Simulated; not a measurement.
PBE against PBE0 for Hf(CH3)3(OH), multiplicity 1. Each level is taken at its own relaxed geometries (where no basis is named, def2-TZVP with def2 ECPs; DFT functionals carry a dispersion term only where D3 is named).

The structure compared is the lowest at PBE0 among those that both levels reach and that pass the checks made (modes over 15 cm⁻¹, clear bonding, no singlet with degenerate open orbitals and, where defined, T1 under 0.022 for singlets or 0.03 for open shells and <S²> within 0.1 of the pure value). Its geometry at PBE0:

```xyz
15

Hf    -0.1228     0.3950    -0.0189
C     -0.9073    -0.6031     1.8118
H     -1.9525    -0.9134     1.6863
H     -0.3279    -1.5114     2.0265
H     -0.8636     0.0268     2.7073
C     -0.8603    -0.7341    -1.7920
H     -0.1413    -0.6850    -2.6203
H     -0.9857    -1.7963    -1.5409
H     -1.8215    -0.3771    -2.1777
C      2.0993     0.2421     0.0205
H      2.4971     0.4243     1.0270
H      2.4163    -0.7688    -0.2702
H      2.5999     0.9442    -0.6556
O     -0.6781     2.2232    -0.0903
H     -0.9516     3.1339    -0.1132
```
Charge 0, spin multiplicity 1.

```json
[
 {"quantity": "mean C–H bond (Å)", "PBE": "1.104", "PBE0": "1.097", "PBE − PBE0": "+0.007"},
 {"quantity": "mean C–Hf bond (Å)", "PBE": "2.235", "PBE0": "2.228", "PBE − PBE0": "+0.007"},
 {"quantity": "mean O–H bond (Å)", "PBE": "0.961", "PBE0": "0.951", "PBE − PBE0": "+0.010"},
 {"quantity": "mean O–Hf bond (Å)", "PBE": "1.923", "PBE0": "1.912", "PBE − PBE0": "+0.011"},
 {"quantity": "highest mode (cm⁻¹)", "PBE": "3877", "PBE0": "4026", "PBE − PBE0": "-149"},
 {"quantity": "harmonic zero-point energy (kcal/mol)", "PBE": "68.98", "PBE0": "71.22", "PBE − PBE0": "-2.24"}
]
```

The ab initio and DFT runs are restricted. Only some starts were tried; other isomers or loose complexes may lie lower. Modes are matched by rank, not by symmetry. 

PBE0 is itself an approximate functional, so these are differences between two approximations. Differences are taken before rounding.
Like structures have the same bonds, angles within 12° and torsions within 30°; open shells and d-metal species must also agree within 0.045 Å and 12 % in the top mode, and such a diatomic may not be both longer by over 0.015 Å and stiffer by over 3 % at one level, to screen out the grossest mismatches of electronic state.
Spin–orbit coupling is left out, which matters for heavy atoms.
Bonds are judged by distance (1.2 times the sum of covalent radii, 1.32 for bridging hydrogen, 1.5 where pieces are held stiffly; atoms across a flat four-ring of two O, N, S or halogen bridges, and doubly bridged s-block atoms, are not joined).
